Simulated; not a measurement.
## 3-layer 2H-HfI2 (2H stacking) in a perpendicular field

Wanted: the out-of-plane response of the 3-layer 2H-HfI2 (2H stacking). A positive field points along +c.

Method: plane-wave DFT, PBE-D3(BJ), built-in PAW.

Report form: the programs' logs are mostly left out.

## Step 1: Set-up

The cell holds 9 atoms: 6 I and 3 Hf. Its edges and angles: a = 4.049 Å, b = 4.049 Å, c = 68.163 Å, α = 90.0°, β = 90.0°, γ = 120.0°. Regions: layer 1: 2H-HfI2, 3 atoms (2 I and 1 Hf); layer 2: 2H-HfI2, 3 atoms (2 I and 1 Hf); layer 3: 2H-HfI2, 3 atoms (2 I and 1 Hf). Vacuum lies along c.

## Step 2: Relaxation

The starting cell is a guess, so the in-plane lattice and the atoms are relaxed first, with the slab cut off from its images along the normal.

Contents of input.yaml:

```yaml
crystal:
  lattice:
    - [4.0491, 0.0, 0.0]
    - [-2.02455, 3.5066234625, 0.0]
    - [0.0, 0.0, 68.1627210622]
  atoms:
    - { symbol: I, position: [0.3333333333, 0.6666666667, 0.3638352403] }
    - { symbol: Hf, position: [0.0, 0.0, 0.3930856401] }
    - { symbol: I, position: [0.3333333333, 0.6666666667, 0.42233604] }
    - { symbol: I, position: [0.0, 0.0, 0.4707496002] }
    - { symbol: Hf, position: [0.3333333333, 0.6666666667, 0.5] }
    - { symbol: I, position: [0.0, 0.0, 0.5292503998] }
    - { symbol: I, position: [0.3333333333, 0.6666666667, 0.57766396] }
    - { symbol: Hf, position: [0.0, 0.0, 0.6069143599] }
    - { symbol: I, position: [0.3333333333, 0.6666666667, 0.6361647597] }
  periodic: [true, true, false]
kpoints:
  mp_grid: { grid: [12, 12, 1] }
hamiltonian:
  xc: pbe
  dispersion: d3bj
scf:
  occupations: { method: fermi_dirac, width: 0.05 }
  convergence: { dr2_threshold: 1.0e-09 }
relax:
  f_tol: 0.004
  max_steps: 90
  cell: {}
output:
  write_potential: true
  write_density: true
  volumetric_format: npy
```

The run is started by

```sh
$ dft run input.yaml --threads 4 --pin off --max-ram 12288MiB --backend cpu --events-out ev --progress --plain --runs-dir out
```

The job ended after 9.9 min (4 threads of Arm Neoverse V1, shared host; peak memory 3.1 GiB).

The steps of the relaxation:

```csv
step,energy less that of the first step (eV),largest force component (eV/Å),volume (Å³)
1,0.0000,1.0433,967.82
2,-1.5462,0.3191,875.81
3,-1.7615,0.2069,790.36
4,-1.8138,0.0361,816.75
5,-1.8170,0.0077,814.26
6,-1.8171,0.0008,814.25
7*,-1.8114,0.0014,814.25
```

Relaxation steps marked * repeat the geometry before them on a plane-wave basis chosen anew for their cell, so energy and pressure can jump there.

The run keeps the 12 symmetry operations that it works with, so distortions that break them were not tested.

```csv
cell as run,before,after,change
a (Å),4.049,3.714,-8.3 %
b (Å),4.049,3.714,-8.3 %
```

The atoms that moved most (Å, along periodic axes as changes of fractional coordinates times the final cell, across vacuum about the mean position):

```csv
atom,dx,dy,dz,length
I3,0.000,0.000,-0.057,0.057
I7,0.000,0.000,0.057,0.057
I6,0.000,0.000,-0.047,0.047
I4,0.000,0.000,0.047,0.047
I9,0.000,0.000,-0.030,0.030
I1,0.000,0.000,0.030,0.030
Hf2,0.000,0.000,-0.012,0.012
Hf8,0.000,0.000,0.012,0.012
```

This step gave:

* energy at zero smearing: -92250.7866 eV

The lattice constant a goes from 4.049 to 3.714 Å.

## Step 3: Atoms held, field 0, start network

A sawtooth potential applies the field, turning back in the middle of the vacuum. With the dipole correction the typed value is the field outside the slab. The induced dipole is small, so the SCF threshold is tight.

The cell differs from the one that the last finished run ended in (c 68.163 → 36.502 Å).

Contents of input.yaml:

```yaml
crystal:
  lattice:
    - [3.7139888553, 0.0, 0.0]
    - [-1.8569944277, 3.2164086981, 0.0]
    - [0.0, 0.0, 36.5018582378]
  atoms:
    - { symbol: I, position: [0.3333333333, 0.6666666667, 0.2465627898] }
    - { symbol: Hf, position: [0.0, 0.0, 0.3000339919] }
    - { symbol: I, position: [0.3333333333, 0.6666666667, 0.3534184545] }
    - { symbol: I, position: [0.0, 0.0, 0.4466687021] }
    - { symbol: Hf, position: [0.3333333333, 0.6666666667, 0.5] }
    - { symbol: I, position: [0.0, 0.0, 0.5533312979] }
    - { symbol: I, position: [0.3333333333, 0.6666666667, 0.6465815455] }
    - { symbol: Hf, position: [0.0, 0.0, 0.6999660081] }
    - { symbol: I, position: [0.3333333333, 0.6666666667, 0.7534372102] }
kpoints:
  mp_grid: { grid: [12, 12, 1] }
  band_path:
    path: [[0, 0, 0], [0.5, 0, 0], [0.33333333, 0.33333333, 0], [0, 0, 0]]
    npoints: 16
hamiltonian:
  xc: pbe
  dispersion: d3bj
scf:
  occupations: { method: fermi_dirac, width: 0.02585 }
  convergence: { dr2_threshold: 1.0e-10 }
efield:
  axis: 3
  dipole_correction: true
  ramp_position: 0.97
  ramp_width: 0.06
  amplitude: 0
output:
  dos: { projected: true, e_range: [-6, 5] }
  bader: true
  write_potential: true
  write_density: true
  volumetric_format: npy
  elf: true
```

It took 1.7 min on 4 threads; peak memory 2.2 GiB.

This step gave:

```
dipole along the normal            : -1.53e-7 e·Å
gap along the path                 : 0.4738 eV
smallest direct gap along the path : 1.142 eV
ionisation energy, upper face      : 3.119 eV
electron affinity, upper face      : 2.645 eV
gap, the smaller of path and mesh  : 0.4738 eV
```

Running mean over a fixed 2.8 Å (it still follows the layers) of the planar mean; the ramp of the sawtooth is left out. Table of electron's electrostatic potential energy less the Fermi level by z:

z (Å), electron's electrostatic potential energy less the Fermi level (eV) and a bar from the least value:
```
        4       2.89 ##############################
        5       2.89 ##############################
        6       2.82 ##############################
        7       1.69 ##########################
        8      -1.10 ##################
        9      -4.02 #########
       10      -6.86 #
       11      -7.17 
       12      -6.74 #
       13      -3.74 ##########
       14      -1.34 #################
       15      -1.18 ##################
       16      -3.18 ############
       17      -6.34 ###
       18      -7.20 
       19      -7.10 
       20      -4.77 #######
       21      -1.93 ################
       22      -1.17 ##################
       23      -2.44 ##############
       24      -5.48 #####
       25      -7.19 
       26      -7.19 
       27      -5.79 ####
       28      -2.60 ##############
       29       0.29 ######################
       30       2.58 #############################
       31       2.88 ##############################
       32       2.89 ##############################
       33       2.89 ##############################
```

The density of states has structure finer than the step of the table below, so its rows give means over 0.25 eV, whole bins alone (the curve runs from -6 to 2.24 eV). Peaks (eV: height): -5.420: 15.9, -4.460: 18.1, -4.400: 23.1, -1.070: 15.8, 1.250: 15.2, 1.470: 20.7, 1.940: 16.3.

Table of density of states by energy, zero at the Fermi level of the run, which the smearing sets inside the gap; means over each step:

energy (eV), density of states (states/eV a cell) and a bar:
```
    -5.75        9.9 ####################
    -5.50       10.6 ######################
    -5.25        6.6 #############
    -5.00        6.4 #############
    -4.75        9.3 ###################
    -4.50       13.4 ###########################
    -4.25       13.7 ############################
    -4.00        9.2 ###################
    -3.75        8.8 ##################
    -3.50        7.6 ###############
    -3.25        4.7 #########
    -3.00        1.2 ###
    -2.75        0.0 
    -2.50        0.0 
    -2.25        0.0 
    -2.00        0.0 
    -1.75        0.1 
    -1.50        3.0 ######
    -1.25        6.6 #############
    -1.00        9.7 ####################
    -0.75        3.1 ######
    -0.50        1.2 ###
    -0.25        0.1 
     0.00        0.0 
     0.25        0.6 #
     0.50        3.5 #######
     0.75        5.4 ###########
     1.00        8.1 #################
     1.25       12.1 #########################
     1.50       14.7 ##############################
     1.75       11.6 ########################
     2.00        9.9 ####################
```

Projected DOS per atom over height of the atomic layer and energy from the Fermi level. Layers: I Hf I I Hf I I Hf I from below.

Ten even steps from '0' (0.00 states/eV) to '9' (3.43 states/eV), each cell a mean:
```
071181170
181181181
191191191
040050040
020020020
000000000
000000000
010010010
060050060
040040040
000000000
000000000
000000000
000000000
101101101
313313313
313414313
526626625
413313314
202202202
413313314
313313313
```
Columns: height of the atomic layer (Å) from 9 to 27.5 (not evenly spaced); rows upwards: energy from the Fermi level (eV) from -5.96 to 2.23.

Electronic bands along the path, in eV, zero at the Fermi level of the run, which the smearing sets inside the gap:

```csv
point,band 87,band 88,band 89,band 90,band 91,band 92,band 93,band 94
Γ,-2.86,-1.20,-0.94,-0.69,1.02,1.02,1.08,1.08
halfway,-3.35,-1.23,-1.18,-1.15,0.49,0.68,0.94,1.32
M,-3.54,-1.66,-1.55,-1.47,0.89,1.17,1.47,1.54
halfway,-4.40,-1.06,-0.94,-0.84,1.32,1.51,1.59,1.65
K,-4.41,-0.42,-0.33,-0.22,0.92,1.28,1.39,1.39
halfway,-3.86,-1.05,-1.02,-0.99,0.25,0.50,0.81,1.37
Γ,-2.86,-1.20,-0.94,-0.69,1.02,1.02,1.08,1.08
```

ELF in the ca plane at fractional y = 0.667, with atoms of I and Hf within 0.2 Å of it. It is the smooth field of the valence electrons, not physical close to the nuclei.

Ten even steps from '0' (0.00) to '9' (0.80), each cell a mean:
```
00000000000000001244432122113444310158888863
00000000000000000011211123111221000169888864
00000000000000012456652122124565420148888853
00000000000000257888886311257888862025777631
00000000000002589986678521477767895102345314
00000000000013699863357621576434897100122238
00000000000013699853356621576343798200012259
00000000000013699863367621476435897100123238
00000000000002479987778521378777894002455313
00000000000000246888885211247888851026788731
```
Columns run along c (16.0 Å, from fractional 0.05 to 0.49 of the cell), rows up along a (3.7 Å). Atoms in or near the plane, at fractional coordinates: I at (0.25, 0.33), I at (0.35, 0.33).

Valence density in the ca plane at fractional y = 0.667, with atoms of I and Hf within 0.2 Å of it. It is the smooth field of the valence electrons, not physical close to the nuclei.

Ten steps, logarithmic in the rise over the least value, from '0' (0 e/Å³) to '9' (17 e/Å³), each cell a mean:
```
00000000000000000011111122111111000001222211
00000000000000000001111122211110000001232211
00000000000000000011111122111111100001222211
00000000000000000123322111112332210001122112
00000000000000001245542111123565321000111124
00000000000000002369863211124798421000001137
00000000000000012479973211135898531000001148
00000000000000002368853211124787421000011137
00000000000000001234432111123454310000111124
00000000000000000122221111112222110001122211
```
Columns run along c (16.0 Å, from fractional 0.05 to 0.49 of the cell), rows up along a (3.7 Å). Atoms in or near the plane, at fractional coordinates: I at (0.25, 0.33), I at (0.35, 0.33).

Electrostatic potential energy in the ca plane at fractional y = 0.667, with atoms of I and Hf within 0.2 Å of it. With pseudopotentials it is smooth inside the atoms' cores, unlike the true potential.

Ten even steps from '0' (-15 eV) to '9' (10 eV), each cell a mean:
```
99999999999999999998887655678888999998645788
99999999999999999999987644578999999997534689
99999999999999999988887655678888999998655788
99999999999999999853467777776434789999877775
99999999999999998411115788862010279999988751
99999999999999997128712788840585058999998720
99999999999999996159931789841798048999998610
99999999999999997227613788850474058999998730
99999999999999998510025788873000379999988752
99999999999999999865567766777656799998777776
```
Columns run along c (16.0 Å, from fractional 0.05 to 0.49 of the cell; values clipped at the 3rd and 97th percentile), rows up along a (3.7 Å). Atoms in or near the plane, at fractional coordinates: I at (0.25, 0.33), I at (0.35, 0.33).

The gap is 0.47 eV, with the valence edge 3.12 eV and the conduction edge 2.65 eV under the upper vacuum level. Spin-orbit coupling, left out in this run, matters for the bands of elements this heavy.

## Step 4: Single point, field 0.03 V/Å

Changes to input.yaml since step 3:

```diff
@@ -31,6 +31,4 @@
   ramp_width: 0.06
-  amplitude: 0
+  amplitude: 0.03
 output:
-  dos: { projected: true, e_range: [-6, 5] }
-  bader: true
   write_potential: true
@@ -38,2 +36 @@
   volumetric_format: npy
-  elf: true
```

Elapsed: 95 s, on 4 threads; peak memory 1.9 GiB.

The dipole is 0.0373 e·Å, and the gap 0.467 eV.

## Step 5: Single point, field -0.03 V/Å

Changes to input.yaml since step 4:

```diff
@@ -31,3 +31,3 @@
   ramp_width: 0.06
-  amplitude: 0.03
+  amplitude: -0.03
 output:
```

It took 95 s on 4 threads; peak memory 1.9 GiB.

The dipole is -0.0373 e·Å, and the gap 0.467 eV.

## Step 6: Single point, field 0.15 V/Å

Changes to input.yaml since step 5:

```diff
@@ -31,3 +31,3 @@
   ramp_width: 0.06
-  amplitude: -0.03
+  amplitude: 0.15
 output:
```

The job ended after 100 s (4 threads; peak memory 1.9 GiB; 6.6 min of CPU time).

The dipole is 0.187 e·Å, and the gap 0.337 eV.

## Step 7: Atoms held, field 0.25 V/Å

Changes to input.yaml since step 6:

```diff
@@ -31,3 +31,3 @@
   ramp_width: 0.06
-  amplitude: 0.15
+  amplitude: 0.25
 output:
```

The job ended after 99 s (4 threads; peak memory 1.9 GiB; 6.5 min of CPU time).

The dipole is 0.313 e·Å, and the gap 0.193 eV.

## Step 8: Atoms held, field -0.25 V/Å

Changes to input.yaml since step 7:

```diff
@@ -31,4 +31,6 @@
   ramp_width: 0.06
-  amplitude: 0.25
+  amplitude: -0.25
 output:
+  dos: { projected: true, e_range: [-6, 5] }
+  bader: true
   write_potential: true
@@ -36 +38,2 @@
   volumetric_format: npy
+  elf: true
```

Elapsed: 1.9 min, on 4 threads; peak memory 2.2 GiB; 7.4 min of CPU time.

The dipole is -0.313 e·Å, and the gap 0.193 eV.

## Step 9: Response, atoms held

This step: plane-wave DFT, PBE-D3(BJ), built-in PAW; response to a field along the normal, atoms held.

The dipoles give the slope, and the difference of two potentials shows where the field is screened.

This step gave:

* equivalent conductor thickness p/(ε₀AE): 18.82 Å
* distance between the outer atoms: 18.50 Å

Dipole of the cell against applied field:

```csv
applied field (V/Å),dipole of the cell (e·Å)
-0.250,-0.313
-0.030,-0.0373
0.000,0
0.030,0.0373
0.150,0.187
0.250,0.313
```

Local field over the applied field, running mean. From the potentials at -0.03 and 0.03 V/Å; running mean over 2.5 Å. Local field over applied field against z:

```csv
z (Å),local field over applied field
5,0.990
6,0.942
7,0.740
8,0.400
9,0.129
10,0.0689
11,0.0793
12,0.0595
13,0.119
14,0.267
15,0.285
16,0.148
17,0.0621
18,0.0702
19,0.0604
20,0.0874
21,0.228
22,0.298
23,0.196
24,0.0730
25,0.0697
26,0.0756
27,0.0807
28,0.240
29,0.575
30,0.868
31,0.975
32,0.996
```

The induced electron density oscillates, so the rows of the table below give means over windows of 1 Å about each position, cut where the curve ends. Its maxima inside the range that stand out by 2 % of the span (Å: e/Å³ per V/Å): 7.9: 0.00340, 10.7: 3.7e-4, 11.8: 6.6e-4, 15.3: 0.00213, 18.0: 2.2e-4, 19.3: 6.7e-4, 22.6: 0.00213, 25.3: 1.0e-4, 26.6: 8.8e-4. Its minima: 10.1: -8.8e-4, 11.4: -1.0e-4, 13.9: -0.00213, 17.2: -6.7e-4, 18.5: -2.2e-4, 21.2: -0.00213, 24.7: -6.6e-4, 25.8: -3.7e-4, 28.6: -0.00340.

Electrons, planar mean, per unit field. The induced electron density by z; means over each step:

```csv
z (Å),induced electron density (e/Å³ per V/Å)
5,5.5e-5
6,3.2e-4
7,0.00164
8,0.00270
9,6.6e-4
10,-4.8e-4
11,1.3e-4
12,3.7e-4
13,-7.2e-4
14,-0.00161
15,0.00129
16,0.00102
17,-3.2e-4
18,-1.4e-5
19,2.9e-4
20,-3.3e-4
21,-0.00163
22,3.7e-4
23,0.00146
24,4.2e-5
25,-2.3e-4
26,8.3e-5
27,1.4e-4
28,-0.00162
29,-0.00273
30,-7.6e-4
31,-1.3e-4
32,-2.9e-5
```

The smaller of the gaps on the path and on the k-mesh, counted as 0 under 0.03 eV. Table of gap by applied field:

```csv
applied field (V/Å),gap (eV)
-0.250,0.193
-0.030,0.467
0.000,0.474
0.030,0.467
0.150,0.337
0.250,0.193
```

By hand: between -0.03 and 0.03 V/Å the dipole changes by 0.07455 e·Å, a slope of 1.242 e·Å²/V. A perfect conductor of thickness t has p = ε₀AEt, so t = 180.95 × 1.242 / 11.946 = 18.82 Å (e/ε₀ = 180.95 V·Å, A in Å²).

The induced dipole is that of a conductor 18.82 Å thick.

## Step 10: Varying the input

This step: plane-wave DFT, PBE-D3(BJ), built-in PAW.

An input spoilt on purpose, to show how the run answers: it repeats the earlier run at 0.03 V/Å with efield.amplitude from 0.03 to 3.0, and scf.max_iter set to 80.

Changes to input.yaml since step 8:

```diff
@@ -26,2 +26,3 @@
   convergence: { dr2_threshold: 1.0e-10 }
+  max_iter: 80
 efield:
@@ -31,6 +32,4 @@
   ramp_width: 0.06
-  amplitude: -0.25
+  amplitude: 3.0
 output:
-  dos: { projected: true, e_range: [-6, 5] }
-  bader: true
   write_potential: true
@@ -38,2 +37 @@
   volumetric_format: npy
-  elf: true
```

It took 3.7 min on 4 threads; peak memory 1.9 GiB; 15 min of CPU time.

```csv
quantity,this run,earlier run,difference
dipole along the normal (e·Å),4.316,0.03727,4.3
```

The applied field differs between the two, so the dipoles differ in any case.

In so strong a field the program warns of density in the ramp of the sawtooth; these numbers are not the system's.

## Step 11: A changed input: kpoints.mp_grid.grid = [15, 15, 1]

Another changed input: it repeats the earlier run at 0.03 V/Å with kpoints.mp_grid.grid from [12, 12, 1] to [15, 15, 1].

Changes to input.yaml since step 10:

```diff
@@ -16,3 +16,3 @@
 kpoints:
-  mp_grid: { grid: [12, 12, 1] }
+  mp_grid: { grid: [15, 15, 1] }
   band_path:
@@ -26,3 +26,2 @@
   convergence: { dr2_threshold: 1.0e-10 }
-  max_iter: 80
 efield:
@@ -32,3 +31,3 @@
   ramp_width: 0.06
-  amplitude: 3.0
+  amplitude: 0.03
 output:
```

Run time: 2.2 min. Hardware: 4 threads; peak memory 2.1 GiB; 8.7 min of CPU time.

This step gave:

| Quantity | Value |
| --- | --- |
| dipole along the normal | 0.03727 e·Å |
| gap along the path | 0.4666 eV |
| smallest direct gap along the path | 1.136 eV |
| gap, the smaller of path and mesh | 0.4666 eV |

Electronic bands along the path, in eV, zero at the Fermi level of the run, which the smearing sets inside the gap:

```csv
point,band 87,band 88,band 89,band 90,band 91,band 92,band 93,band 94
Γ,-2.85,-1.21,-0.94,-0.69,1.01,1.01,1.07,1.07
halfway,-3.35,-1.25,-1.19,-1.14,0.48,0.68,0.94,1.31
M,-3.54,-1.67,-1.56,-1.47,0.88,1.16,1.46,1.53
halfway,-4.39,-1.07,-0.95,-0.84,1.31,1.51,1.57,1.65
K,-4.41,-0.43,-0.33,-0.23,0.91,1.28,1.36,1.38
halfway,-3.85,-1.07,-1.03,-0.98,0.25,0.49,0.81,1.36
Γ,-2.85,-1.21,-0.94,-0.69,1.01,1.01,1.07,1.07
```

```csv
quantity,this run,earlier run,difference
dipole along the normal (e·Å),0.03727,0.03727,-6.8e-7
gap along the path (eV),0.4666,0.4666,-1.0e-6
smallest direct gap along the path (eV),1.136,1.136,0
```

Nothing in the table moves by 0.01 in its unit (for the dipole 0.5 % and 5e-5 e·Å).

## Step 12: Results

```yaml
gap_without_field: 0.474 eV
ionisation_energy_upper_face: 3.12 eV
electron_affinity_upper_face: 2.65 eV
equivalent_conductor_thickness_atoms_held: 18.8 Å
```

**Reading.** The induced dipole equals that of a perfect conductor 18.82 Å thick, while the outer atoms lie 18.50 Å apart; an out-of-plane ε follows only once a thickness t is chosen, by 1 − 1/ε = 18.82 Å / t. The gap goes from 0.47 eV to 0.19 eV at -0.25 V/Å. With the field reversed the gap is 0.19 eV at 0.25 V/Å. Semilocal functionals give gaps that are too small, and excitons are not included. Spin-orbit coupling is left out, which matters for the bands of elements this heavy.

[Logs are printed without paths, hosts, clocks, repeated set-up lines and the standing remarks that a program may print on its own settings, such as how far it seeks lower states.]

[Hosts, paths, dates, database ids (printed as entryN), source tags and the programs' standing remarks are cut or masked in the printed files.]

[Maps of the electrostatic potential energy from the program leave out the sawtooth potential of an applied field or a dipole correction, so their vacuum need not be flat; planar profiles and work functions include it.]

[The density of states shown here was stored with 400 of the rows of the run's finer table, so its peaks can read low, often by over a quarter, or be missed, and its means over a window can be off by a tenth or more.]
